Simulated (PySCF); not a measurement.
Gas-phase reaction: AlCH₃ + 2 C₃H₈ ⇌ Al(CH₃)₃ + C₄H₁₀ (isobutane)

Computed with PySCF and rigid-rotor harmonic-oscillator thermochemistry at 1 bar. † marks an energy on the PBE0/def2-TZVP geometry and frequencies; other levels use their own. All species are closed-shell singlets. Methyl groups turn as free rotors in Al(CH₃)₃. AlCH₃: computed as isolated molecules; such fragments, hydroxides, amides, oligomers or adducts are transient or little studied in the gas. The harmonic model lacks anharmonicity and excited electronic states, which grow with temperature; levels with a mode under 35 cm⁻¹ are left out. Internal rotation in C₃H₈, C₄H₁₀ (isobutane) is treated as a harmonic vibration of one conformer, which makes the entropy rough.

```json
[
 {"level": "BLYP/def2-TZVP†", "ΔE electronic, kJ": "-125", "ΔH°(298 K), kJ": "-135", "ΔS°(298 K), J/K": "-136", "ΔG°(800 K), kJ": "-30"},
 {"level": "HF/def2-TZVP†", "ΔE electronic, kJ": "-119", "ΔH°(298 K), kJ": "-129", "ΔS°(298 K), J/K": "-136", "ΔG°(800 K), kJ": "-24"},
 {"level": "PBE/def2-SVP", "ΔE electronic, kJ": "-142", "ΔH°(298 K), kJ": "-151", "ΔS°(298 K), J/K": "-136", "ΔG°(800 K), kJ": "-46"},
 {"level": "PBE/def2-TZVP†", "ΔE electronic, kJ": "-144", "ΔH°(298 K), kJ": "-154", "ΔS°(298 K), J/K": "-136", "ΔG°(800 K), kJ": "-49"},
 {"level": "PBE0/def2-TZVP", "ΔE electronic, kJ": "-150", "ΔH°(298 K), kJ": "-159", "ΔS°(298 K), J/K": "-136", "ΔG°(800 K), kJ": "-54"},
 {"level": "r2SCAN/def2-TZVP†", "ΔE electronic, kJ": "-173", "ΔH°(298 K), kJ": "-183", "ΔS°(298 K), J/K": "-136", "ΔG°(800 K), kJ": "-78"},
 {"level": "ωB97M-V/def2-TZVP†", "ΔE electronic, kJ": "-154", "ΔH°(298 K), kJ": "-164", "ΔS°(298 K), J/K": "-136", "ΔG°(800 K), kJ": "-59"},
 {"level": "ωB97X-V/def2-TZVP†", "ΔE electronic, kJ": "-162", "ΔH°(298 K), kJ": "-172", "ΔS°(298 K), J/K": "-136", "ΔG°(800 K), kJ": "-67"}
]
```
ΔH° is lowest at r2SCAN/def2-TZVP† and highest at HF/def2-TZVP†. No reference value is set beside these.
